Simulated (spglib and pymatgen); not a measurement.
Space group P-31c (No. 163); a = 5.148 Å, b = 5.148 Å, c = 9.870 Å, α = 90.00°, β = 90.00°, γ = 120.00°

```tsv
atom	site	symmetry	x	y	z
Li	2c	3.2	0.3333	0.6667	0.2500
Ca	2b	-3..	0.0000	0.0000	0.0000
Ni	2d	3.2	0.6667	0.3333	0.2500
F	12i	1	0.3668	0.0189	0.1403
```

### Question
How many optical modes are there at Γ, of which symmetry, and which show in IR and Raman spectra?

### Answer
Point group -3m, 18 atoms in the primitive cell, 54 modes. Γ = 3A1g + 5A2g + 8Eg + 4A1u + 6A2u + 10Eu. Acoustic: A2u + Eu. IR active: 5A2u + 9Eu. Raman active: 3A1g + 8Eg. Silent: 5A2g + 4A1u. (Labels as in phonopy's character tables, standard setting.)

The structure is the DFT-relaxed one (GGA, GGA+U or r2SCAN) of Materials Project entry mp-559584. (spglib and pymatgen; tolerance 0.01 Å.)
